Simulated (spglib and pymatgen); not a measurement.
Space group Pmn2₁ (No. 31); a = 3.773 Å, b = 9.263 Å, c = 10.478 Å, α = β = γ = 90.00°

```
atom  site  symmetry       x       y       z
----  ----  --------  ------  ------  ------
Pr      2a       m..  0.0000  0.5631  0.0004
Pr      2a       m..  0.5000  0.0606  0.2834
Ni      2a       m..  0.0000  0.5828  0.3039
Ni      2a       m..  0.0000  0.3182  0.2603
Ni      2a       m..  0.0000  0.2530  0.9026
Ni      2a       m..  0.0000  0.9036  0.0859
Ni      2a       m..  0.0000  0.9389  0.4798
Ni      2a       m..  0.0000  0.2747  0.6724
Ni      2a       m..  0.5000  0.3048  0.0746
P       2a       m..  0.5000  0.4760  0.2178
P       2a       m..  0.0000  0.8157  0.2884
P       2a       m..  0.0000  0.1574  0.0893
P       2a       m..  0.0000  0.1850  0.4725
```

**Question.** Generate every atomic position in the conventional cell.

**Answer.** 26 atoms, in fractional coordinates:

| atom | x | y | z |
|---|---|---|---|
| Pr | 0.0000 | 0.5631 | 0.0004 |
| Pr | 0.5000 | 0.4369 | 0.5004 |
| Pr | 0.0000 | 0.9394 | 0.7834 |
| Pr | 0.5000 | 0.0606 | 0.2834 |
| Ni | 0.0000 | 0.5828 | 0.3039 |
| Ni | 0.5000 | 0.4172 | 0.8039 |
| Ni | 0.0000 | 0.3182 | 0.2603 |
| Ni | 0.5000 | 0.6818 | 0.7603 |
| Ni | 0.0000 | 0.2530 | 0.9026 |
| Ni | 0.5000 | 0.7470 | 0.4026 |
| Ni | 0.0000 | 0.9036 | 0.0859 |
| Ni | 0.5000 | 0.0964 | 0.5859 |
| Ni | 0.0000 | 0.9389 | 0.4798 |
| Ni | 0.5000 | 0.0611 | 0.9798 |
| Ni | 0.0000 | 0.2747 | 0.6724 |
| Ni | 0.5000 | 0.7253 | 0.1724 |
| Ni | 0.0000 | 0.6952 | 0.5746 |
| Ni | 0.5000 | 0.3048 | 0.0746 |
| P | 0.0000 | 0.5240 | 0.7178 |
| P | 0.5000 | 0.4760 | 0.2178 |
| P | 0.0000 | 0.8157 | 0.2884 |
| P | 0.5000 | 0.1843 | 0.7884 |
| P | 0.0000 | 0.1574 | 0.0893 |
| P | 0.5000 | 0.8426 | 0.5893 |
| P | 0.0000 | 0.1850 | 0.4725 |
| P | 0.5000 | 0.8150 | 0.9725 |

Coordinates from mp-505805 of the Materials Project (computed, not measured). Worked out with spglib and pymatgen to 0.01 Å.
